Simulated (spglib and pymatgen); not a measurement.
**Ag2SeO3: a form to analyse**

Space group P2₁/c (No. 14); a = 5.0065 Å, b = 10.1975 Å, c = 7.4394 Å, α = γ = 90.00°, β = 93.57°

```tsv
atom	site	symmetry	x	y	z
Ag	4e	1	0.7275	0.0633	0.1105
Ag	4e	1	0.2722	0.2460	0.3810
Se	4e	1	0.7353	0.3938	0.1542
O	4e	1	0.1957	0.7566	0.2118
O	4e	1	0.2274	0.0187	0.1866
O	4e	1	0.3854	0.3819	0.1336
```

Which lines does a powder of this crystal give with Cu Kα radiation (λ = 1.54184 Å)?

Simulated powder pattern, Cu Kα, λ = 1.54184 Å (kinematic, ideal powder, no thermal factors, no anomalous dispersion; the 30 strongest lines at most, above 1 %, up to 2θ = 90°):

```
2θ (°)  I/Imax (%)             hkl
------  ----------  --------------
14.76           15           (011)
17.75          6.0           (100)
28.89          9.3           (031)
29.06           68        (-1 0 2)
30.89           52           (102)
31.84           96           (130)
35.82          100           (032)
35.95           54           (200)
40.63          6.2        (-1 1 3)
49.08           17           (004)
50.47           29        (-2 3 2)
52.81           27           (232)
53.95          9.9           (060)
55.46          4.6           (061)
58.63           17        (-1 3 4)
59.39          9.8        (-3 0 2)
60.23          7.3        (-2 0 4)
60.75           14           (134)
62.05           14           (330)
62.44           11        (-1 6 2)
62.52          6.5           (302)
63.47           10           (162)
64.36          6.1           (204)
66.54          9.0           (260)
75.90          5.3           (064)
80.12          7.0        (-3 3 4)
84.39          4.7        (-3 6 2)
85.35          4.5        (-4 3 2)
85.65          4.5           (334)
89.01          5.5  (432)+(-1 4 6)
```

The structure is the DFT-relaxed one (GGA, GGA+U or r2SCAN) of Materials Project entry mp-16913. By spglib and pymatgen, symprec 0.01 Å.
